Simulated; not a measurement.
The Bader charge of Ru in a series of structures.

Cell A: a slab of TiN (rock salt, Fm-3m) cut along (100), 55 atoms, square cell of 9.01 Å (81.2 Å²), symmetry P4mm within 0.02 Å, 6.1 Å thick under 16 Å of vacuum, in-plane vectors held at the crystal's; planes from bottom to top: Ti9N9 × 3 | Ru, its two faces unlike (dipole correction applied); added, foreign or displaced atoms, above the top plane: Ru bound to 1 N at 1.86 Å; partly filled levels (a metallic host or states in the gap) with PBE; spin state with PBE: no moments, k-point mesh 3×3×1.
```yaml
crystal:
  lattice:
    - [9.00931, 0.00000, 0.00000]
    - [0.00000, 9.00931, 0.00000]
    - [0.00000, 0.00000, 22.41999]
  atoms:
    - { symbol: Ti, position: [0.16613, 0.16613, 0.36285] }
    - { symbol: N, position: [0.00071, 0.00071, 0.35471] }
    - { symbol: Ti, position: [0.99938, 0.99938, 0.45145] }
    - { symbol: N, position: [0.16608, 0.16608, 0.45262] }
    - { symbol: Ti, position: [0.16417, 0.16417, 0.54421] }
    - { symbol: N, position: [0.00040, 0.00040, 0.54944] }
    - { symbol: Ti, position: [0.16613, 0.50054, 0.36285] }
    - { symbol: N, position: [0.00056, 0.33333, 0.35374] }
    - { symbol: Ti, position: [0.00164, 0.33333, 0.45169] }
    - { symbol: N, position: [0.16608, 0.50059, 0.45262] }
    - { symbol: Ti, position: [0.16417, 0.50249, 0.54421] }
    - { symbol: N, position: [0.99753, 0.33333, 0.54801] }
    - { symbol: Ti, position: [0.16849, 0.83333, 0.36304] }
    - { symbol: N, position: [0.00071, 0.66596, 0.35471] }
    - { symbol: Ti, position: [0.99938, 0.66729, 0.45145] }
    - { symbol: N, position: [0.16660, 0.83333, 0.45178] }
    - { symbol: Ti, position: [0.16838, 0.83333, 0.54023] }
    - { symbol: N, position: [0.00040, 0.66626, 0.54944] }
    - { symbol: Ti, position: [0.50054, 0.16613, 0.36285] }
    - { symbol: N, position: [0.33333, 0.00056, 0.35374] }
    - { symbol: Ti, position: [0.33333, 0.00164, 0.45169] }
    - { symbol: N, position: [0.50059, 0.16608, 0.45262] }
    - { symbol: Ti, position: [0.50249, 0.16417, 0.54421] }
    - { symbol: N, position: [0.33333, 0.99753, 0.54801] }
    - { symbol: Ti, position: [0.50054, 0.50054, 0.36285] }
    - { symbol: N, position: [0.33333, 0.33333, 0.35758] }
    - { symbol: Ti, position: [0.33333, 0.33333, 0.45379] }
    - { symbol: N, position: [0.50059, 0.50059, 0.45262] }
    - { symbol: Ti, position: [0.50249, 0.50249, 0.54421] }
    - { symbol: N, position: [0.33333, 0.33333, 0.54083] }
    - { symbol: Ti, position: [0.49818, 0.83333, 0.36304] }
    - { symbol: N, position: [0.33333, 0.66611, 0.35374] }
    - { symbol: Ti, position: [0.33333, 0.66503, 0.45169] }
    - { symbol: N, position: [0.50006, 0.83333, 0.45178] }
    - { symbol: Ti, position: [0.49829, 0.83333, 0.54023] }
    - { symbol: N, position: [0.33333, 0.66914, 0.54801] }
    - { symbol: Ti, position: [0.83333, 0.16849, 0.36304] }
    - { symbol: N, position: [0.66596, 0.00071, 0.35471] }
    - { symbol: Ti, position: [0.66729, 0.99938, 0.45145] }
    - { symbol: N, position: [0.83333, 0.16660, 0.45178] }
    - { symbol: Ti, position: [0.83333, 0.16838, 0.54023] }
    - { symbol: N, position: [0.66626, 0.00040, 0.54944] }
    - { symbol: Ti, position: [0.83333, 0.49818, 0.36304] }
    - { symbol: N, position: [0.66611, 0.33333, 0.35374] }
    - { symbol: Ti, position: [0.66503, 0.33333, 0.45169] }
    - { symbol: N, position: [0.83333, 0.50006, 0.45178] }
    - { symbol: Ti, position: [0.83333, 0.49829, 0.54023] }
    - { symbol: N, position: [0.66914, 0.33333, 0.54801] }
    - { symbol: Ti, position: [0.83333, 0.83333, 0.36331] }
    - { symbol: N, position: [0.66596, 0.66596, 0.35471] }
    - { symbol: Ti, position: [0.66729, 0.66729, 0.45145] }
    - { symbol: N, position: [0.83333, 0.83333, 0.45166] }
    - { symbol: Ti, position: [0.83333, 0.83333, 0.54005] }
    - { symbol: N, position: [0.66626, 0.66626, 0.54944] }
    - { symbol: Ru, position: [0.33333, 0.33333, 0.62400] }
```

Cell B: a slab of TiN (rock salt, Fm-3m) cut along (100), 55 atoms, square cell of 9.01 Å (81.2 Å²), symmetry Pmm2 within 0.02 Å, 5.9 Å thick under 17 Å of vacuum, in-plane vectors held at the crystal's; planes from bottom to top: Ti9N9 × 3 | Ru; added, foreign or displaced atoms, above the top plane: Ru bound to 2 N at 2.15 Å; partly filled levels (a metallic host or states in the gap) with PBE; spin state with PBE: no moments, k-point mesh 3×3×1.
```yaml
crystal:
  lattice:
    - [9.00931, 0.00000, 0.00000]
    - [0.00000, 9.00931, 0.00000]
    - [0.00000, 0.00000, 22.48674]
  atoms:
    - { symbol: Ti, position: [0.16694, 0.16803, 0.36241] }
    - { symbol: N, position: [0.00000, 0.99965, 0.35356] }
    - { symbol: Ti, position: [0.00000, 0.00107, 0.45037] }
    - { symbol: N, position: [0.16722, 0.16717, 0.45099] }
    - { symbol: Ti, position: [0.16474, 0.16751, 0.53944] }
    - { symbol: N, position: [0.00000, 0.99908, 0.54749] }
    - { symbol: Ti, position: [0.16694, 0.49863, 0.36241] }
    - { symbol: N, position: [0.00000, 0.33333, 0.35311] }
    - { symbol: Ti, position: [0.00000, 0.33333, 0.45045] }
    - { symbol: N, position: [0.16722, 0.49949, 0.45099] }
    - { symbol: Ti, position: [0.16474, 0.49916, 0.53944] }
    - { symbol: N, position: [0.00000, 0.33333, 0.54784] }
    - { symbol: Ti, position: [0.16682, 0.83333, 0.36185] }
    - { symbol: N, position: [0.00000, 0.66702, 0.35356] }
    - { symbol: Ti, position: [0.00000, 0.66560, 0.45037] }
    - { symbol: N, position: [0.16544, 0.83333, 0.45013] }
    - { symbol: Ti, position: [0.16693, 0.83333, 0.53829] }
    - { symbol: N, position: [0.00000, 0.66759, 0.54749] }
    - { symbol: Ti, position: [0.50000, 0.16644, 0.36175] }
    - { symbol: N, position: [0.33343, 0.00084, 0.35302] }
    - { symbol: Ti, position: [0.33296, 0.99991, 0.44967] }
    - { symbol: N, position: [0.50000, 0.16530, 0.45061] }
    - { symbol: Ti, position: [0.50000, 0.15296, 0.54216] }
    - { symbol: N, position: [0.33294, 0.99787, 0.54672] }
    - { symbol: Ti, position: [0.50000, 0.50023, 0.36175] }
    - { symbol: N, position: [0.33363, 0.33333, 0.35502] }
    - { symbol: Ti, position: [0.33539, 0.33333, 0.45263] }
    - { symbol: N, position: [0.50000, 0.50136, 0.45061] }
    - { symbol: Ti, position: [0.50000, 0.51370, 0.54216] }
    - { symbol: N, position: [0.32831, 0.33333, 0.55039] }
    - { symbol: Ti, position: [0.50000, 0.83333, 0.36152] }
    - { symbol: N, position: [0.33343, 0.66583, 0.35302] }
    - { symbol: Ti, position: [0.33296, 0.66675, 0.44967] }
    - { symbol: N, position: [0.50000, 0.83333, 0.44980] }
    - { symbol: Ti, position: [0.50000, 0.83333, 0.53801] }
    - { symbol: N, position: [0.33294, 0.66880, 0.54672] }
    - { symbol: Ti, position: [0.83306, 0.16803, 0.36241] }
    - { symbol: N, position: [0.66657, 0.00084, 0.35302] }
    - { symbol: Ti, position: [0.66704, 0.99991, 0.44967] }
    - { symbol: N, position: [0.83278, 0.16717, 0.45099] }
    - { symbol: Ti, position: [0.83526, 0.16751, 0.53944] }
    - { symbol: N, position: [0.66706, 0.99787, 0.54672] }
    - { symbol: Ti, position: [0.83306, 0.49863, 0.36241] }
    - { symbol: N, position: [0.66637, 0.33333, 0.35502] }
    - { symbol: Ti, position: [0.66461, 0.33333, 0.45263] }
    - { symbol: N, position: [0.83278, 0.49949, 0.45099] }
    - { symbol: Ti, position: [0.83526, 0.49916, 0.53944] }
    - { symbol: N, position: [0.67169, 0.33333, 0.55039] }
    - { symbol: Ti, position: [0.83318, 0.83333, 0.36185] }
    - { symbol: N, position: [0.66657, 0.66583, 0.35302] }
    - { symbol: Ti, position: [0.66704, 0.66675, 0.44967] }
    - { symbol: N, position: [0.83456, 0.83333, 0.45013] }
    - { symbol: Ti, position: [0.83307, 0.83333, 0.53829] }
    - { symbol: N, position: [0.66706, 0.66880, 0.54672] }
    - { symbol: Ru, position: [0.50000, 0.33333, 0.61679] }
```

Plane-wave PAW calculations with the program, its default PAW set, cutoff 420 eV. The structures are at rest with PBE, within the held lattices. Neutral cells; Fermi-Dirac smearing of at most 0.05 eV in the solids, energies taken to zero width. Larger cells are relaxed from a start prepared with the learned potential CHGNet, on a coarser mesh till forces fall under 0.03 eV/Å, which some starts already meet. The structures are the rest points that the relaxations reached, not proven lowest. The d electrons get no Hubbard U. Values are for these cell sizes. A dispersion term ran beside these levels; it doesn't touch the electrons. Electrons of density maxima off the nuclei are shared among the atoms. Mean over the atoms, with the range where they differ; positive means electrons lost.

Q: Give the Bader charge of Ru (e) at the level PBE, cell by cell.

A: 
```tsv
cell	PBE
A	-0.39
B	-0.09
```

With PBE the value of B exceeds that of A by 0.3 e.
